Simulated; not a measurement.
Input and output of a self-consistent single point for AgI (F-43m, 2 atoms in the cell) (unnamed code).

Method of the run: HSE06 (plane waves, PAW; the unnamed code).

```xyz
2
Lattice="0.0000 3.2821 3.2821 3.2821 0.0000 3.2821 3.2821 3.2821 0.0000" Properties=species:S:1:pos:R:3 pbc="T T T"
Ag     0.0000     0.0000     0.0000
I      4.9231     4.9231     4.9231
```

Reference input (self-consistent single point, DFT, HSE06, plane waves, default PAW files): basis.ecutwfc = 420 eV; kpoints.mp_grid.grid = 5 5 5; hamiltonian.xc = hse06; hamiltonian.pseudopotentials = {kind: paw}, with the files named one by one; scf.occupations.method = fixed. This run's input differs from it in these lines:

Input for the unnamed code:
```diff
@@ -10,3 +10,3 @@
 basis:
-  ecutwfc: 420.0
+  ecutwfc: 380.0
 kpoints:
```

Output, abridged:

```
   [... inner SCF lines left out ...]
SCF 1 stopped early in 2 iterations: F = -15103.996700 eV  dr2 = 7.60e-5
Functional: x = pbe(κ = 0.804, μ = 0.2195149727645171) + 0.25 (exact − pbe) at short range (hse, ω = 0.20786987370883472 Å⁻¹), c = pbe(β = 0.06672455060314922); HSE06 as pw.x's `hse` composes it (authors' and Libxc's form: `xc: wpbeh`)
Exchange kernel: α = 0.2500, screened, ω = 0.2079 Å⁻¹, Wigner–Seitz truncation, v(0) = 1046.4519 eV·Å³, q-mesh 5×5×5, nearest image of the exchange supercell L = 23.21 Å, pair-density grid 18×18×18, without the augmentation charges, whose exchange [...]
SCF 2 stopped early in 6 iterations: F = -15112.157981 eV  dr2 = 2.50e-6
hybrid outer 1: dexx = +9.145e-3 eV, tail = 3.01e-5 eV
Exchange kernel: α = 0.2500, screened, ω = 0.2079 Å⁻¹, Wigner–Seitz truncation, v(0) = 1046.4519 eV·Å³, q-mesh 5×5×5, nearest image of the exchange supercell L = 23.21 Å, pair-density grid 18×18×18, without the augmentation charges, whose exchange [...]
SCF 3 converged in 3 iterations: F = -15112.158034 eV  dr2 = 9.30e-9
hybrid outer 2: dexx = +3.968e-7 eV, tail = 3.95e-8 eV, Δε = 3.06e-3 eV (about 1.30e-4 eV left of the loop's levels)
hybrid SCF converged: 2 outer / 9 inner (+2 warm-up), last move |dexx| = 3.97e-7 eV, tail = 3.95e-8 eV
Stability not checked (fock_operator)
Free energy (F): -15112.158034 eV
Frozen-core exchange: fock
Internal energy: -15112.158034 eV  (E = F + TS)
E sigma→0 (E₀):  -15112.158034 eV
Fermi energy:    5.599092 eV
--- Forces (eV/Å), atoms counted from 1 ---
  atom   1  Ag    -0.00000000    -0.00000000    -0.00000000
  atom   2  I      0.00000000    -0.00000000     0.00000000
--- Stress (GPa, compression-positive) ---
        0.709076       0.000000      -0.000000
        0.000000       0.709076       0.000000
       -0.000000       0.000000       0.709076
  P = ⅓ Tr σ = 0.7091 GPa (7.091 kbar)
  The stress holds the Pulay correction. Without it, at fixed plane waves, as pw.x and ABINIT print it: P = 0.6877 GPa
```

The run converged, with 11 iterations in all over 3 SCF loops. Against the reference run the free energy rises by 1.2 meV/atom, the pressure hardly changes (0.70 to 0.71 GPa) and the gap on the mesh stays at 2.500 eV.

The starting cell comes from a database of computed structures (which also holds hypothetical and non-ambient phases and stackings), without a prior relaxation at this level. Spin-orbit coupling is off. The unnamed code's pressure includes its estimate of the finite-basis (Pulay) stress. The cutoff lies below the one recommended for these files.

Cost on one core of a shared machine: roughly 40 s.
